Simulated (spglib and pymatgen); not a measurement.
An unreduced description of a crystal follows.

```cif
data_Ag4Ca3Sr
_chemical_formula_sum 'Ag4 Ca3 Sr1'
_space_group_name_H-M_alt 'P 1'
_space_group_IT_number 1
_cell_length_a 6.35034
_cell_length_b 4.13115
_cell_length_c 12.46903
_cell_angle_alpha 90.000
_cell_angle_beta 72.917
_cell_angle_gamma 49.418
loop_
_space_group_symop_operation_xyz
  'x, y, z'
loop_
_atom_site_label
_atom_site_type_symbol
_atom_site_fract_x
_atom_site_fract_y
_atom_site_fract_z
_atom_site_occupancy
Ag1 Ag 0.11379 0.36667 0.00421 1
Ag2 Ag 0.47169 0.00877 0.14631 1
Ag3 Ag 0.62919 0.35127 0.48881 1
Ag4 Ag 0.97889 0.00157 0.63911 1
Ca1 Ca 0.67889 0.30157 0.93911 1
Ca2 Ca 0.19189 0.28857 0.42611 1
Ca3 Ca 0.90769 0.07277 0.21031 1
Sr1 Sr 0.40229 0.07817 0.71571 1
```

### Question
Determine the space group and list the independent atoms.

### Answer
Orthorhombic, point group mm2, Pearson symbol oP8; the primitive cell holds 8 atoms. Sites, in one of the equivalent choices of origin:

Space group Pmm2 (No. 25); a = 4.131 Å, b = 4.823 Å, c = 11.499 Å, α = β = γ = 90.00°

| atom | site | symmetry | x | y | z |
|---|---|---|---|---|---|
| Sr | 1d | mm2 | 0.5000 | 0.5000 | 0.3555 |
| Ca | 1b | mm2 | 0.0000 | 0.5000 | 0.8609 |
| Ca | 1a | mm2 | 0.0000 | 0.0000 | 0.1321 |
| Ca | 1c | mm2 | 0.5000 | 0.0000 | 0.6451 |
| Ag | 1d | mm2 | 0.5000 | 0.5000 | 0.0670 |
| Ag | 1b | mm2 | 0.0000 | 0.5000 | 0.5824 |
| Ag | 1a | mm2 | 0.0000 | 0.0000 | 0.4321 |
| Ag | 1c | mm2 | 0.5000 | 0.0000 | 0.9249 |

Coordinates from mp-1218380 of the Materials Project (computed, not measured). Worked out with spglib and pymatgen to 0.01 Å.
